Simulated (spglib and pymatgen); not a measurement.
## Co3(SnS)2: a form to analyse

Space group R-3m, hexagonal axes (No. 166); a = 5.362 Å, b = 5.362 Å, c = 13.017 Å, α = 90.00°, β = 90.00°, γ = 120.00°

```csv
atom,site,symmetry,x,y,z
Co,9d,.2/m,0.5000,0.5000,0.5000
Sn,3b,-3m,0.0000,0.0000,0.5000
Sn,3a,-3m,0.0000,0.0000,0.0000
S,6c,3m,0.0000,0.0000,0.2805
```

Task: List the spots of the zero-order Laue zone for the beam along [011].

Result: one of each Friedel pair, out to 0.91 1/Å (kinematic intensities, thin crystal, no double diffraction; above 0.5 % of the strongest):

```
hkl     g (1/Å)  d (Å)  I (%)
------  -------  -----  -----
0 1 -1    0.229  4.374    5.4
0 2 -2    0.457  2.187    100
3 -1 1    0.575  1.740    1.5
3 -2 2    0.590  1.695    2.1
300       0.646  1.548     32
3 -3 3    0.686  1.458    6.4
0 3 -3    0.686  1.458    6.4
3 1 -1    0.780  1.282    0.9
3 -4 4    0.835  1.198     14
0 4 -4    0.915  1.093     56
```

Coordinates from mp-19807 of the Materials Project (computed, not measured). By spglib and pymatgen, symprec 0.01 Å.
